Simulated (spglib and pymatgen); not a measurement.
Simulated powder pattern, Fe Kα, λ = 1.93735 Å (kinematic, ideal powder, no thermal factors, no anomalous dispersion; the 14 strongest lines at most, above 1 %, up to 2θ = 90°):

```csv
2θ (°),I/Imax (%)
21.98,56
22.74,26
27.31,34
36.35,100
39.02,79
42.00,23
42.89,17
45.47,21
46.43,26
52.51,22
60.92,26
62.41,34
75.14,33
80.07,22
```

Question: Which structure gives this pattern?
A. KPH3O3F, P2₁/c (No. 14), a = 6.5370 Å, b = 10.9456 Å, c = 7.9277 Å, α = γ = 90.00°, β = 124.66°
B. BaFePHO5, P2₁2₁2₁ (No. 19), a = 5.1055 Å, b = 8.9512 Å, c = 10.0869 Å, α = β = γ = 90.00°
C. Fe2PHO3F2, Pnma (No. 62), a = 7.4545 Å, b = 10.1606 Å, c = 5.6149 Å, α = β = γ = 90.00°
D. KPH3O4F, P2₁/c (No. 14), a = 6.3768 Å, b = 7.4983 Å, c = 9.3719 Å, α = γ = 90.00°, β = 101.21°

Answer: C, Fe2PHO3F2, Pnma (No. 62), a = 7.4545 Å, b = 10.1606 Å, c = 5.6149 Å, α = β = γ = 90.00°

Other candidates: BaFePHO5, DFT-relaxed, Materials Project mp-1195793; KPH3O4F, DFT-relaxed, Materials Project mp-24214; KPH3O3F, DFT-relaxed, Materials Project mp-706608.

Structure: Materials Project mp-1202411, relaxed with DFT. Worked out with spglib and pymatgen to 0.01 Å.
